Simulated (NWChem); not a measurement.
Molecule: C$_{2}$H$_{5}$N$_{3}$Si; SMILES N#C/C=N/[SiH2]N

```xyz
11

N     -0.3851     3.5810     0.1132
C     -0.0623     2.4793    -0.0686
C      0.3656     1.1151    -0.3327
N     -0.0310     0.1482     0.3876
Si     0.4591    -1.5338     0.0935
N     -0.8626    -2.6091    -0.1397
H      1.0446     1.0267    -1.1967
H      1.3066    -1.5933    -1.1321
H      1.1965    -1.9281     1.3151
H     -1.3359    -2.6439    -1.0345
H     -1.5084    -2.7945     0.6188
```
Atoms are numbered in this order, from 1.

All runs: NWChem. All runs use the structure optimised with B3LYP/6-31G* (spherical d). Hybrids' shares of exact exchange are those that their runs print; pure functionals count as 0. The functionals differ in more than this share.

| row | share of exact exchange | highest occupied level (eV) |
|---|---|---|
| PBE/def2-TZVP | 0.00 | -6.47 |
| LDA (Slater exchange, VWN5)/def2-TZVP | 0.00 | -6.61 |
| TPSSh/def2-TZVP | 0.10 | -7.14 |
| B3LYP/def2-TZVP | 0.20 | -7.70 |
| PBE0/def2-TZVP | 0.25 | withheld |

Problem. Fit a straight line of the last column on the one before it, predict the withheld value, and compare with the run.

Solution. 
1. Means of the 4 shown rows: x = 0.075, y = -6.980. Slope Σ(x − x̄)(y − ȳ)/Σ(x − x̄)² = -0.1600/0.02750 = -5.818; intercept -6.544.
2. The shown rows scatter about the line by 0.050 (root mean square); the largest residual is +0.07, at PBE/def2-TZVP.
3. At x = 0.25 (PBE0/def2-TZVP; beyond the shown range) the line gives -8.00.
4. The run gives -7.93, +0.07 from the line, 1.4 times the scatter.
